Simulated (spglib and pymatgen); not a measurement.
**ZrMn$_{2}$: a form to analyse**

The cell below is in an arbitrary setting: basis, origin, orientation and order of atoms are not standard.

```
ZrMn2
1.0
    0.00000     0.00000     8.60895
    2.62901     4.55358     0.00000
   -2.62901     4.55358    -8.60895
Mn Zr
8 4
Direct
  0.85955   0.13362   0.28246
  0.77594   0.30000   0.44885
  0.69233   0.96723   0.61524
  0.27594   0.30000   0.44885
  0.85955   0.63278   0.28246
  0.35872   0.13362   0.78163
  0.19316   0.46639   0.11607
  0.69233   0.46639   0.61524
  0.00412   0.96667   0.11551
  0.38108   0.96667   0.11551
  0.54775   0.63334   0.78218
  0.17079   0.63334   0.78218
```

### Question
Reduce this cell to its standard setting and name the space group.

### Answer
Hexagonal, point group 6/mmm, Pearson symbol hP12; the primitive cell holds 12 atoms. Sites, in one of the equivalent choices of origin:

Space group P6₃/mmc (No. 194); a = b = 5.258 Å, c = 8.609 Å, α = β = 90.00°, γ = 120.00°

```tsv
atom	site	symmetry	x	y	z
Zr	4f	3m.	0.3333	0.6667	0.0615
Mn	2a	-3m.	0.0000	0.0000	0.0000
Mn	6h	mm2	0.3328	0.1664	0.2500
```

The structure is the DFT-relaxed one (GGA, GGA+U or r2SCAN) of Materials Project entry mp-1014. (spglib and pymatgen; tolerance 0.01 Å.)
